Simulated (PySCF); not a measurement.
Gas-phase reaction: borazine = 3 BH + 3 NH

Energies from PySCF (xtb for GFN2), thermal terms from the rigid-rotor harmonic-oscillator model, ideal gas at 1 bar. † marks an energy on the PBE0/def2-TZVP geometry and frequencies; other levels use their own. MP2 freezes the core. 6-31G* has spherical d functions here. Open shells (unrestricted): NH (multiplicity 3); the rest are closed-shell singlets. GFN2 has no spin-polarisation term. B3LYP is the form with VWN-RPA correlation. MP2 isn't extrapolated to the basis-set limit; its ΔH°(298 K) is 3007.1 kJ in def2-SVP and 3005.9 kJ in def2-TZVPP. The harmonic model lacks anharmonicity and excited electronic states, which grow with temperature; levels with a mode under 35 cm⁻¹ are left out.

```json
[
 {"level": "B3LYP/6-31G*", "ΔE electronic, kJ": "3023", "ΔH°(298 K), kJ": "2913", "ΔS°(298 K), J/K": "772", "ΔG°(800 K), kJ": "2282"},
 {"level": "B3LYP/def2-TZVP†", "ΔE electronic, kJ": "2994", "ΔH°(298 K), kJ": "2886", "ΔS°(298 K), J/K": "771", "ΔG°(800 K), kJ": "2256"},
 {"level": "GFN2-xTB", "ΔE electronic, kJ": "3743", "ΔH°(298 K), kJ": "3650", "ΔS°(298 K), J/K": "765", "ΔG°(800 K), kJ": "3027"},
 {"level": "MP2/def2-TZVPP†", "ΔE electronic, kJ": "3115", "ΔH°(298 K), kJ": "3006", "ΔS°(298 K), J/K": "771", "ΔG°(800 K), kJ": "2376"},
 {"level": "PBE/def2-TZVP†", "ΔE electronic, kJ": "3127", "ΔH°(298 K), kJ": "3018", "ΔS°(298 K), J/K": "771", "ΔG°(800 K), kJ": "2388"},
 {"level": "PBE0/def2-TZVP", "ΔE electronic, kJ": "3085", "ΔH°(298 K), kJ": "2976", "ΔS°(298 K), J/K": "771", "ΔG°(800 K), kJ": "2346"},
 {"level": "ωB97M-V/def2-TZVP†", "ΔE electronic, kJ": "3045", "ΔH°(298 K), kJ": "2936", "ΔS°(298 K), J/K": "771", "ΔG°(800 K), kJ": "2306"}
]
```
ΔH° is lowest at B3LYP/def2-TZVP† and highest at GFN2-xTB. No reference value is set beside these.
